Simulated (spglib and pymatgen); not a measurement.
```cif
data_As4Pr2Rh4
_chemical_formula_sum 'Pr2 As4 Rh4'
_space_group_name_H-M_alt 'P4/nmm :1'
_space_group_IT_number 129
_space_group_name_Hall 'P 4ab 2ab -1ab'
_cell_length_a 4.30958
_cell_length_b 4.30958
_cell_length_c 9.89164
_cell_angle_alpha 90.000
_cell_angle_beta 90.000
_cell_angle_gamma 90.000
loop_
_space_group_symop_operation_xyz
  'x, y, z'
  '-y+1/2, x+1/2, z'
  '-x, -y, z'
  'y+1/2, -x+1/2, z'
  'x+1/2, -y+1/2, -z'
  '-y, -x, -z'
  '-x+1/2, y+1/2, -z'
  'y, x, -z'
  '-x+1/2, -y+1/2, -z'
  'y, -x, -z'
  'x+1/2, y+1/2, -z'
  '-y, x, -z'
  '-x, y, z'
  'y+1/2, x+1/2, z'
  'x, -y, z'
  '-y+1/2, -x+1/2, z'
loop_
_atom_site_label
_atom_site_type_symbol
_atom_site_symmetry_multiplicity
_atom_site_Wyckoff_symbol
_atom_site_fract_x
_atom_site_fract_y
_atom_site_fract_z
_atom_site_occupancy
Pr1 Pr 2 c 0.00000 0.50000 0.25405 1
As1 As 2 b 0.50000 0.50000 0.50000 1
As2 As 2 c 0.50000 0.00000 0.13540 1
Rh1 Rh 2 a 0.00000 0.00000 0.00000 1
Rh2 Rh 2 c 0.50000 0.00000 0.38281 1
```

**Question.** Decompose the zone-centre vibrations into irreducible representations and say which are IR or Raman active.

**Answer.** Point group 4/mmm, 10 atoms in the primitive cell, 30 modes. Γ = 3A1g + 2B1g + 5Eg + 5A2u + 5Eu. Acoustic: A2u + Eu. IR active: 4A2u + 4Eu. Raman active: 3A1g + 2B1g + 5Eg. Silent: none. (Labels as in phonopy's character tables, standard setting.)

**Question.** State what symmetry allows for the dielectric, piezoelectric and elastic tensors.

**Answer.** 
| Quantity | Value |
|---|---|
| Point group | 4/mmm |
| Centre of inversion | yes |
| Chiral (Sohncke) group | no |
| Spontaneous polarisation | forbidden |
| Dielectric tensor | 2 independent; non-zero ε11, ε22, ε33 |
| Piezoelectric tensor | all zero |
| Elastic tensor | 6 independent; non-zero C11, C12, C13, C22, C23, C33, C44, C55, C66 |

(Cartesian frame: a along x, b in the xy plane; Voigt indices.)

Structure: Materials Project mp-1080773, relaxed with DFT. By spglib and pymatgen, symprec 0.01 Å.
